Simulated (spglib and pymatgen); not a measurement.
# Cr7C3: one structure

Cr7C3: orthorhombic, a = 4.4752 Å, b = 6.9038 Å, c = 11.9437 Å, α = 90.00°, β = 90.00°, γ = 90.00°.

Problem. Give the spacings of the planes (1 1 -1) and (-1 0 2) and the angle between them.

Solution. d(1 1 -1) = 3.582 Å, d(-1 0 2) = 3.581 Å, angle between normals 145.1°; both lie in the zone [2 -1 1].

Problem. Give the spacings of the planes (-1 0 3) and (323) and the angle between them.

Solution. d(-1 0 3) = 2.975 Å, d(323) = 1.295 Å, angle between normals 109.5°; both lie in the zone [-3 6 -1].

Problem. Give the spacings of the planes (112) and (323) and the angle between them.

Solution. d(112) = 3.179 Å, d(323) = 1.295 Å, angle between normals 15.7°; both lie in the zone [-1 3 -1].

Structure: Materials Project mp-19855, relaxed with DFT. Analysis: spglib and pymatgen, 0.01 Å.
